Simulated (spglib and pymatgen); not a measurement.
```yaml
crystal:
  lattice:
    - [2.24254, -10.07443, 0.00000]
    - [2.24254, 10.07443, 0.00000]
    - [0.00000, 0.00000, 16.07264]
  atoms:
    - { symbol: Pr, position: [0.01340, 0.98660, 0.76380] }
    - { symbol: Pr, position: [0.98660, 0.01340, 0.26380] }
    - { symbol: Pr, position: [0.03340, 0.96660, 0.50090] }
    - { symbol: Pr, position: [0.96660, 0.03340, 0.00090] }
    - { symbol: Pr, position: [0.16450, 0.83550, 0.96270] }
    - { symbol: Pr, position: [0.83550, 0.16450, 0.46270] }
    - { symbol: Pr, position: [0.17480, 0.82520, 0.32230] }
    - { symbol: Pr, position: [0.82520, 0.17480, 0.82230] }
    - { symbol: Mg, position: [0.15480, 0.84520, 0.64180] }
    - { symbol: Mg, position: [0.84520, 0.15480, 0.14180] }
    - { symbol: Mg, position: [0.30290, 0.69710, 0.64520] }
    - { symbol: Mg, position: [0.69710, 0.30290, 0.14520] }
    - { symbol: Mg, position: [0.33990, 0.66010, 0.99800] }
    - { symbol: Mg, position: [0.66010, 0.33990, 0.49800] }
    - { symbol: Mg, position: [0.44200, 0.55800, 0.59560] }
    - { symbol: Mg, position: [0.55800, 0.44200, 0.09560] }
    - { symbol: Mg, position: [0.65010, 0.34990, 0.78610] }
    - { symbol: Mg, position: [0.34990, 0.65010, 0.28610] }
    - { symbol: Ge, position: [0.11360, 0.88640, 0.14610] }
    - { symbol: Ge, position: [0.88640, 0.11360, 0.64610] }
    - { symbol: Ge, position: [0.22600, 0.77400, 0.78630] }
    - { symbol: Ge, position: [0.77400, 0.22600, 0.28630] }
    - { symbol: Ge, position: [0.23230, 0.76770, 0.49960] }
    - { symbol: Ge, position: [0.76770, 0.23230, 0.99960] }
    - { symbol: Ge, position: [0.43290, 0.56710, 0.86350] }
    - { symbol: Ge, position: [0.56710, 0.43290, 0.36350] }
    - { symbol: Ge, position: [0.55540, 0.44460, 0.91420] }
    - { symbol: Ge, position: [0.44460, 0.55540, 0.41420] }
    - { symbol: Ge, position: [0.57210, 0.42790, 0.63830] }
    - { symbol: Ge, position: [0.42790, 0.57210, 0.13830] }
```

Question: Give it as an XYZ file.

Answer: 
```xyz
30
Lattice="2.2425 -10.0744 0.0000 2.2425 10.0744 0.0000 0.0000 0.0000 16.0726" Properties=species:S:1:pos:R:3 pbc="T T T"
Pr     2.2425     9.8044    12.2763
Pr     2.2425    -9.8044     4.2400
Pr     2.2425     9.4015     8.0508
Pr     2.2425    -9.4015     0.0145
Pr     2.2425     6.7599    15.4731
Pr     2.2425    -6.7599     7.4368
Pr     2.2425     6.5524     5.1802
Pr     2.2425    -6.5524    13.2165
Mg     2.2425     6.9554    10.3154
Mg     2.2425    -6.9554     2.2791
Mg     2.2425     3.9713    10.3701
Mg     2.2425    -3.9713     2.3337
Mg     2.2425     3.2258    16.0405
Mg     2.2425    -3.2258     8.0042
Mg     2.2425     1.1686     9.5729
Mg     2.2425    -1.1686     1.5365
Mg     2.2425    -3.0243    12.6347
Mg     2.2425     3.0243     4.5984
Ge     2.2425     7.7855     2.3482
Ge     2.2425    -7.7855    10.3845
Ge     2.2425     5.5208    12.6379
Ge     2.2425    -5.5208     4.6016
Ge     2.2425     5.3939     8.0299
Ge     2.2425    -5.3939    16.0662
Ge     2.2425     1.3520    13.8787
Ge     2.2425    -1.3520     5.8424
Ge     2.2425    -1.1162    14.6936
Ge     2.2425     1.1162     6.6573
Ge     2.2425    -1.4527    10.2592
Ge     2.2425     1.4527     2.2228
```

The structure is the DFT-relaxed one (GGA, GGA+U or r2SCAN) of Materials Project entry mp-1193603. Worked out with spglib and pymatgen to 0.01 Å.
